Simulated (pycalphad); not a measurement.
Computed with pycalphad from the COST 507 light-alloy database (1999), at 1 atm. The data set is of 1999 and partly superseded. Diffusion is slow at the low end, where real alloys seldom reach equilibrium.

## Mg-1.811Li-0.6958Al (wt.%): equilibrium cooling sequence

```json
[
 {"T (K)": "906.8", "phases above": "liquid", "phases below": "hcp + liquid"},
 {"T (K)": "893.8", "phases above": "hcp + liquid", "phases below": "hcp"},
 {"T (K)": "510.1", "phases above": "hcp", "phases below": "ALLI + hcp"}
]
```

Changes were sought between steps of 20 K, so a narrower field can be missed.

Database names, with the compositions (at.%) that they take in these runs: ALLI: Li 50 Al 48 Mg 2.
